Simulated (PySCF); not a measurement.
Gas-phase reaction: 5 CH3 = C3H7 (i-propyl) + 2 CH4

Method: PySCF energies plus ideal-gas RRHO corrections (1 bar). Table values come from the NASA 1993 polynomials. † marks an energy on the PBE0/def2-TZVP geometry and frequencies; other levels use their own. MP2 and CCSD(T) freeze the core. Open shells (unrestricted): CH3 (multiplicity 2), C3H7 (i-propyl) (multiplicity 2); the rest are closed-shell singlets. MP2 isn't extrapolated to the basis-set limit; its ΔH°(298 K) is -804.0 kJ in def2-SVP and -803.3 kJ in def2-TZVPP. CCSD(T) isn't extrapolated to the basis-set limit. The harmonic model lacks anharmonicity and excited electronic states, which grow with temperature; levels with a mode under 35 cm⁻¹ are left out. Internal rotation in C3H7 (i-propyl) is treated as a harmonic vibration of one conformer, which makes the entropy rough. The table's entry may be an old estimate for C3H7 (i-propyl) (not checked at source).

```
level              ΔH°(298 K), kJ  minus table  ΔG°(800 K), kJ
-----------------  --------------  -----------  --------------
table                      -790.4            -          -532.7
BLYP/def2-TZVP†            -743.4         47.0          -487.7
CCSD(T)/def2-SVP†          -779.4         11.0          -523.8
HF/def2-TZVP†              -512.7        277.7          -257.0
M06-2X/def2-TZVP†          -800.3         -9.9          -544.6
MP2/def2-TZVPP†            -803.3        -12.9          -547.7
PBE/def2-TZVP†             -799.5         -9.1          -543.9
PBE0/def2-TZVP             -781.0          9.4          -525.3
```
